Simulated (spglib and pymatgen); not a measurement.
Na₂TiF₆: a form to analyse

An unreduced description of a crystal follows.

```
Na2TiF6
1.0
    0.00000     0.00000    -5.03102
    4.56683     7.90999     0.00000
    9.13367     0.00000     5.03102
F Na Ti
18 6 3
Direct
  0.25070   0.24858   0.96586
  0.94451   0.91628   0.66637
  0.72296   0.79642   0.87016
  0.67910   0.52770   0.82630
  0.31065   0.19364   0.52898
  0.29456   0.93598   0.00972
  0.00519   0.47166   0.22352
  0.66301   0.30462   0.30704
  0.56329   0.97985   0.27845
  0.91964   0.63650   0.64150
  0.28320   0.49911   0.50153
  0.22430   0.61163   0.94616
  0.69046   0.58263   0.33449
  0.02915   0.16465   0.16965
  0.05402   0.85999   0.19452
  0.96847   0.27716   0.61250
  0.74936   0.13977   0.88986
  0.41037   0.84029   0.55757
  0.19448   0.68049   0.12565
  0.77919   0.38814   0.71037
  0.98683   0.75981   0.41801
  0.61516   0.38814   0.04634
  0.48683   0.09578   0.41801
  0.35851   0.01646   0.78968
  0.15665   0.05480   0.08468
  0.81702   0.72147   0.75134
  0.98683   0.38814   0.41801
```

Problem. Find the space group, the conventional cell and the occupied Wyckoff positions.

Solution. Trigonal, point group 32, Pearson symbol hP27; the primitive cell holds 27 atoms. Sites, in one of the equivalent choices of origin:

Space group P321 (No. 150); a = 9.134 Å, b = 9.134 Å, c = 5.031 Å, α = 90.00°, β = 90.00°, γ = 120.00°

| atom | site | symmetry | x | y | z |
|---|---|---|---|---|---|
| Na | 3e | .2. | 0.0000 | 0.6283 | 0.0000 |
| Na | 3f | .2. | 0.7076 | 0.7076 | 0.5000 |
| Ti | 2d | 3.. | 0.3333 | 0.6667 | 0.4969 |
| Ti | 1a | 32. | 0.0000 | 0.0000 | 0.0000 |
| F | 6g | 1 | 0.4719 | 0.2484 | 0.2907 |
| F | 6g | 1 | 0.1110 | 0.1945 | 0.2129 |
| F | 6g | 1 | 0.1396 | 0.5478 | 0.2840 |

The structure is the DFT-relaxed one (GGA, GGA+U or r2SCAN) of Materials Project entry mp-556024. (spglib and pymatgen; tolerance 0.01 Å.)
